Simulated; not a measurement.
Unnamed-code run on BiRhO₃ (P1, 5 atoms in the cell): self-consistent single point.

Computed with r2SCAN, default PAW files made with PBE (plane waves; the unnamed code).

```
BiRhO3
1.0
    3.80357     0.00000     0.00000
    0.00000     3.80357     0.00000
    0.00000     0.00000     3.80357
Bi Rh O
1 1 3
Cartesian
  0.01817  -0.01068   0.01395
  1.86365   1.85492   1.88068
  0.03286   1.90130   1.94184
  1.85829   1.91023  -0.00577
  1.93239   0.04960   1.87466
```

Reference input (self-consistent single point, DFT, r2SCAN, plane waves, default PAW files made with PBE): basis.ecutwfc = 500 eV; kpoints.mp_grid.grid = 6 6 6; hamiltonian.xc = r2scan; hamiltonian.pseudopotentials = {kind: paw} (the program's default PAW files); scf.occupations.method = fermi_dirac; scf.occupations.width = 0.1 eV. This run's input differs from it in these lines:

Input for the unnamed code:
```diff
@@ -13,3 +13,3 @@
 basis:
-  ecutwfc: 500.0
+  ecutwfc: 575.0
 kpoints:
```

Log, with long lists cut:

```
SCF iter   1: F=—  HF=-20527.136324 eV  |F-HF|=—  |Δ(HF+E_count)|=         —  Δρ=1.98e-2  dr2=1.33e-1  dr2_τ=3.82e-1  ethr=1.77e-3  ⟨swp⟩=5.7  Hψ=13546  notcnv=0
all-band conjugate gradients solve this SCF's bands
preconditioner: auto → Kerker (q_TF=auto, 2.685 Å⁻¹)
SCF iter   2: F=—  HF=-20527.270018 eV  |F-HF|=—  |Δ(HF+E_count)|=   1.34e-1  Δρ=1.21e-2  dr2=4.65e-2  dr2_τ=2.25e-3  ethr=2.66e-4  ⟨swp⟩=2.0  Hψ=6483  notcnv=0  defer=10
   [... lines left out ...]
SCF iter   7: F=—  HF=-20527.267246 eV  |F-HF|=—  |Δ(HF+E_count)|=   1.62e-6  Δρ=4.56e-5  dr2=7.82e-7  dr2_τ=8.74e-8  ethr=3.82e-8  ⟨swp⟩=2.0  Hψ=4843  notcnv=0  defer=10
SCF iter   8: F=—  HF=-20527.267247 eV  |F-HF|=—  |Δ(HF+E_count)|=   4.62e-7  Δρ=2.33e-5  dr2=2.00e-7  dr2_τ=2.31e-8  ethr=1.56e-9  ⟨swp⟩=2.0  Hψ=5165  notcnv=0  defer=10
SCF iter   9: F=-20527.267247 eV  HF=-20527.267247 eV  |F-HF|=1.43e-8  |Δ(HF+E_count)|=   1.85e-8  Δρ=6.76e-6  dr2=2.59e-8  dr2_τ=2.31e-9  ethr=2.00e-10  ⟨swp⟩=5.5  Hψ=13211  notcnv=0
SCF 1 converged in 9 iterations: F = -20527.267247 eV  dr2 = 2.59e-8
Free energy (F): -20527.267247 eV
Internal energy: -20527.239017 eV  (E = F + TS)
E sigma→0 (E₀):  -20527.253132 eV
Entropy (-TS):   -0.028230 eV (-5.646 meV/atom)
Fermi energy:    16.762213 eV
--- Forces (eV/Å), atoms counted from 1 ---
  atom   1  Bi    -0.12691070    -0.29925329    -0.14637996
  atom   2  Rh     2.40388399     3.13019209     0.55628624
  atom   3  O     -2.24036798     0.13941299     0.13346369
  atom   4  O     -0.14243972     0.15658043    -0.47746054
  atom   5  O      0.10584804    -3.12687647    -0.06592238
--- Stress (GPa, compression-positive) ---
       30.641565      -0.500551      -0.038235
       -0.500548      32.517441      -0.032724
       -0.038233      -0.032725      28.828492
  P = ⅓ Tr σ = 30.6625 GPa (306.625 kbar)
  The stress holds the Pulay correction. Without it, at fixed plane waves, as pw.x and ABINIT print it: P = 30.5321 GPa
```

The run converged in 9 iterations. Against the reference run the free energy drops by 1.9 meV/atom, the pressure hardly changes (30.69 to 30.66 GPa) and the largest force moves little (3.989 to 3.986 eV/Å).

The starting cell was generated: these elements placed on a structure prototype, without a prior relaxation; it need not be a known phase or ordering of this composition. Its atoms were displaced at random. Spin polarisation is off. Forces in this geometry exceed 1 eV/Å. The unnamed code's pressure includes its estimate of the finite-basis (Pulay) stress.

Cost on one core of a shared machine: roughly 40 s.
